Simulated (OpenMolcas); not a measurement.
System: [CuBr6]4-, a model complex in vacuum: octahedral, Cu–Br 2.61 Å; shape imposed, not necessarily the one it adopts.

```xyz
7

Cu     0.0000     0.0000     0.0000
Br     2.6070     0.0000     0.0000
Br    -2.6070     0.0000     0.0000
Br     0.0000     2.6070     0.0000
Br     0.0000    -2.6070     0.0000
Br     0.0000     0.0000     2.6070
Br     0.0000     0.0000    -2.6070
```

Total charge -4.

Q: Write the OpenMolcas input for a CASSCF on the 3d orbitals of Cu, averaged over all states of the highest spin that this space holds, in ANO-RCC-VDZP on Cu and ANO-RCC-VDZ on Br with RICD, no symmetry, and integrals for a later spin-orbit step. Starting orbitals come from a file.

A: Cu2+ has 9 active electrons in 5 orbitals; the highest spin is the doublet, with 5 states.

```
&GATEWAY
Coord
7
Angstrom
Cu     0.000000     0.000000     0.000000
Br     2.607000     0.000000     0.000000
Br    -2.607000     0.000000     0.000000
Br     0.000000     2.607000     0.000000
Br     0.000000    -2.607000     0.000000
Br     0.000000     0.000000     2.607000
Br     0.000000     0.000000    -2.607000
Basis = Cu.ANO-RCC-VDZP, Br.ANO-RCC-VDZ
Group = NoSym
NoMove
RICD
AMFI
AngMom = 0.0 0.0 0.0
&SEWARD
* start.h5: active orbitals start as Cu1 3d, inactive ones as the lowest guess orbitals orthogonal to them
&RASSCF
FileOrb = start.h5
Spin = 2
NActEl = 9 0 0
Inactive = 117
RAS2 = 5
CIRoot = 5 5 1
Iter = 200 100
OrbListing = nothing
PrWf = 0.1
```

This input converged in 14 iterations.
